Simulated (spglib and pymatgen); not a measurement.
This cell was written in a non-standard basis with a shifted origin.

```
CELL_PARAMETERS angstrom
     -7.35723     5.03976     4.87570
     -6.15741    -5.38623     3.36405
     -0.92595   -12.69057     2.60073
ATOMIC_POSITIONS crystal
  Cs 0.41914 0.96073 0.95545
  O  0.89238 0.34536 0.78281
  O  0.41914 0.16725 0.54029
  O  0.94590 0.57610 0.12809
  O  0.94590 0.76508 0.83633
  O  0.89238 0.15638 0.07457
  O  0.41914 0.13706 0.10300
  O  0.41914 0.75421 0.37061
  O  0.41914 0.78440 0.80790
  P  0.41914 0.91384 0.64727
  P  0.41914 0.00762 0.26363
  Ta 0.41914 0.46073 0.45545
```

Q: Find the space group, the conventional cell and the occupied Wyckoff positions.

A: Monoclinic, point group 2/m, Pearson symbol mS24; the primitive cell holds 12 atoms. Sites, in one of the equivalent choices of origin:

Space group C2/m (No. 12); a = 8.845 Å, b = 5.291 Å, c = 9.017 Å, α = 90.00°, β = 93.28°, γ = 90.00°

| atom | site | symmetry | x | y | z |
|---|---|---|---|---|---|
| Cs | 2c | 2/m | 0.5000 | 0.5000 | 0.5000 |
| Ta | 2a | 2/m | 0.0000 | 0.0000 | 0.0000 |
| P | 4i | m | 0.3551 | 0.0000 | 0.1918 |
| O | 4i | m | 0.2086 | 0.0000 | 0.0848 |
| O | 8j | 1 | 0.4486 | 0.2366 | 0.1459 |
| O | 4i | m | 0.3239 | 0.0000 | 0.3524 |

Coordinates from mp-559118 of the Materials Project (computed, not measured). By spglib and pymatgen, symprec 0.01 Å.
